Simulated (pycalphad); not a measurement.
An equivalent pycalphad script:

```python
from pycalphad import Database, equilibrium, calculate, variables as v
import numpy as np
db = Database('COST507.tdb')
comps = ['AL', 'FE', 'MN', 'VA']
phases = ['AL11MN4', 'AL12MN', 'AL13FE4', 'AL2FE', 'AL4MN', 'AL5FE2', 'AL5FE4', 'AL6MN', 'AL8MN5_D810', 'BCC_B2', 'CBCC_A12', 'CUB_A13', 'FCC_A1', 'HCP_A3', 'LIQUID']
eq = equilibrium(db, comps, phases, {v.X('FE'): 0.1151, v.X('MN'): 0.0088, v.T: np.arange(1850, 499, -40), v.P: 101325, v.N: 1}, output=['HM', 'SM'])
```

Source of the numbers: pycalphad with the COST 507 light-alloy database (1999); pressure 1 atm. The data set is of 1999 and partly superseded. Amounts are mole fractions of atoms. Diffusion is slow at the low end, where real alloys seldom reach equilibrium.

Results at three of the temperatures:

```
T = 1850.00 K, P = 101325 Pa, N = 1 mol of atoms
G = -125492 J/mol, H = 49718 J/mol, S = 94.71 J/(mol K)  (SER reference)
chemical potentials (J/mol): Al -117060, Fe -183439, Mn -206980
phase             fraction      x(Al)      x(Fe)      x(Mn)
LIQUID              1.0000     0.8761     0.1151     0.0088
```

```
T = 1810.00 K, P = 101325 Pa, N = 1 mol of atoms
G = -121718 J/mol, H = 48377 J/mol, S = 93.97 J/(mol K)  (SER reference)
chemical potentials (J/mol): Al -113325, Fe -179465, Mn -202011
phase             fraction      x(Al)      x(Fe)      x(Mn)
LIQUID              1.0000     0.8761     0.1151     0.0088
```

```
T = 1090.00 K, P = 101325 Pa, N = 1 mol of atoms
G = -60753 J/mol, H = 15135 J/mol, S = 69.62 J/(mol K)  (SER reference)
chemical potentials (J/mol): Al -49839, Fe -138279, Mn -133350
phase             fraction      x(Al)      x(Fe)      x(Mn)
LIQUID              0.5665     0.9642     0.0300     0.0058
AL13FE4             0.4335     0.7610     0.2263     0.0127
```

Changes of the phase set, refined by bisection:

| T (K) | phases above | phases below |
|---|---|---|
| 1326.4 | LIQUID | AL13FE4 + LIQUID |
| 927.4 | AL13FE4 + LIQUID | AL13FE4 + FCC_A1 |
| 720.0 | AL13FE4 + FCC_A1 | AL13FE4 + AL6MN + FCC_A1 |

Database names, with the compositions (at.%) that they take in these runs: AL13FE4: Al 76 Fe 22-24 Mn 0-2; AL6MN: Al 86 Fe 9 Mn 4. FCC_A1 is fcc.
